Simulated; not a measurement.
Job for the program: R-wB97X-V/def2-TZVPPD on CH6AsBr (a complex), monomers drawn apart or pushed together. Files ending in .json are basis or fitting sets from the Basis Set Exchange.

Input for the program:
```yaml
crystal:
  periodic: [false, false, false]
  atoms:
    - {symbol: As, position_ang: [-0.16200513, 0.17629576, -0.31535778]}
    - {symbol: H, position_ang: [-1.20082346, -0.91808891, -0.51505773]}
    - {symbol: H, position_ang: [0.96449427, -0.83068732, -0.13223707]}
    - {symbol: H, position_ang: [0.09795560, 0.29750990, -1.81486621]}
    - {symbol: C, position_ang: [-0.85598249, 1.11203850, 3.11060709]}
    - {symbol: Br, position_ang: [-0.69567155, -0.82867530, 2.89975629]}
    - {symbol: H, position_ang: [-0.69085894, 1.55489230, 2.13444106]}
    - {symbol: H, position_ang: [-0.10147415, 1.42658555, 3.82295536]}
    - {symbol: H, position_ang: [-1.85503248, 1.31923160, 3.47754352]}
basis:
  gaussian:
    orbitals: def2-TZVPPD.json
hamiltonian:
  xc: {name: wB97X-V}
scf: {lower_state_search: off}
```

It printed:

```
Functional definition: wB97X-V
[...]
these checks for a lower state are left out or cut short: stability, starts, cluster_reference, orbital_swaps, neighbouring_geometries, increment
integrals: 0.28 GiB planned
1409 factors; their error is unknown
integrals: 0.31 GiB planned
351 factors; integrals over basis functions are off by at most 3.3e-5 eV
mean field: 1.83 GiB planned
mean field evaluation 1: about -132008.8115 eV, gradient 2.4e1 eV
mean field evaluation 2: about -132009.4454 eV, gradient 1.7e1 eV
mean field evaluation 4: about -132009.9649 eV, gradient 6.8e-1 eV
mean field evaluation 8: about -132010.3270 eV, gradient 5.7e-1 eV
mean field evaluation 16: about -132010.3273 eV, gradient 1.7e-5 eV
mean field -132010.32726283 eV, -4851.2900470953 hartree, gradient 5.1e-6 eV, S^2 0.000000; 0 other end points of the search recorded, 0 dependent functions left out
reference -132010.32726014 eV, -4851.2900469967 hartree; 40, 40 occupied and 210, 210 virtual orbitals, 1409 factors
Total energy: -132010.32726014 eV, -4851.2900469967 hartree
Checks for a lower state left out: stability, starts, cluster_reference, orbital_swaps, neighbouring_geometries, increment
```

The calculation finished and met its thresholds.

Cost: very roughly 26 core-seconds.
